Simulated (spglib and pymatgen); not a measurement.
Cs2SnF6: a form to analyse

Space group P-3m1 (No. 164); a = b = 6.3044 Å, c = 5.0040 Å, α = β = 90.00°, γ = 120.00°

```
atom  site  symmetry       x       y       z
----  ----  --------  ------  ------  ------
Cs      2d       3m.  0.3333  0.6667  0.3031
Sn      1a      -3m.  0.0000  0.0000  0.0000
F       6i       .m.  0.3033  0.1517  0.2190
```

Task: Treat the ions as point charges Cs +1, Sn +4, F -1: what are the Madelung potentials and the lattice sum per formula unit?

Result: Ewald energy -117.81 eV per Cs2SnF6 (-11367 kJ/mol). Potentials: Cs (2d) -9.27 V, Sn (1a) -35.82 V, F (6i) 12.30 V (zero of potential: the cell average). This is the point-charge term alone, without repulsion, polarisation or covalency.

Structure: Materials Project mp-7297, relaxed with DFT. By spglib and pymatgen, symprec 0.01 Å.
